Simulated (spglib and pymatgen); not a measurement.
```
SmGa4Ni
1.0
    2.09125    -7.71506     0.00000
    2.09125     7.71506     0.00000
    0.00000     0.00000     6.53712
Sm Ga Ni
2 8 2
Direct
  0.88254   0.11746   0.25000
  0.11746   0.88254   0.75000
  0.50000   0.50000   0.50000
  0.50000   0.50000   0.00000
  0.07260   0.92740   0.25000
  0.92740   0.07260   0.75000
  0.68619   0.31381   0.44785
  0.31381   0.68619   0.55215
  0.31381   0.68619   0.94785
  0.68619   0.31381   0.05215
  0.22401   0.77599   0.25000
  0.77599   0.22401   0.75000
```

Problem. Compute the reciprocal basis b1, b2, b3 (a_i·b_j = 2π δ_ij).

Solution. rows in 1/Å:
```
 1.5023  -0.4072   0.0000
 1.5023   0.4072   0.0000
 0.0000   0.0000   0.9612
```

Zone volume 1.176 Å⁻³.

Problem. Reduce the Γ-centred 6×6×4 Monkhorst–Pack mesh by symmetry and time reversal: how many points are left?

Solution. 39 of 144.

The structure is the DFT-relaxed one (GGA, GGA+U or r2SCAN) of Materials Project entry mp-1102499. (spglib and pymatgen; tolerance 0.01 Å.)
